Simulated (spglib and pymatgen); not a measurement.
```
CELL_PARAMETERS angstrom
     -4.56939     4.56939     4.56939
      4.56939    -4.56939     4.56939
      4.56939     4.56939    -4.56939
ATOMIC_POSITIONS crystal
  La 0.00000 0.00000 0.00000
  Fe 0.50000 0.50000 0.50000
  Fe 0.00000 0.00000 0.50000
  Fe 0.50000 0.00000 0.00000
  Fe 0.00000 0.50000 0.00000
  Sb 0.17300 0.83735 0.33565
  Sb 0.82700 0.16265 0.66435
  Sb 0.50170 0.83735 0.66435
  Sb 0.49830 0.16265 0.33565
  Sb 0.33565 0.17300 0.83735
  Sb 0.66435 0.82700 0.16265
  Sb 0.66435 0.50170 0.83735
  Sb 0.33565 0.49830 0.16265
  Sb 0.83735 0.33565 0.17300
  Sb 0.16265 0.66435 0.82700
  Sb 0.83735 0.66435 0.50170
  Sb 0.16265 0.33565 0.49830
```

Question: Give the reciprocal lattice vectors (with 2π) and the volume of the Brillouin zone.

Answer: rows in 1/Å:
```
0.0000  0.6875  0.6875
0.6875  0.0000  0.6875
0.6875  0.6875  0.0000
```

Zone volume 0.6500 Å⁻³.

Question: Reduce the Γ-centred 7×7×7 Monkhorst–Pack mesh by symmetry and time reversal: how many points are left?

Answer: 24 of 343.

The structure is the DFT-relaxed one (GGA, GGA+U or r2SCAN) of Materials Project entry mp-30073. (spglib and pymatgen; tolerance 0.01 Å.)
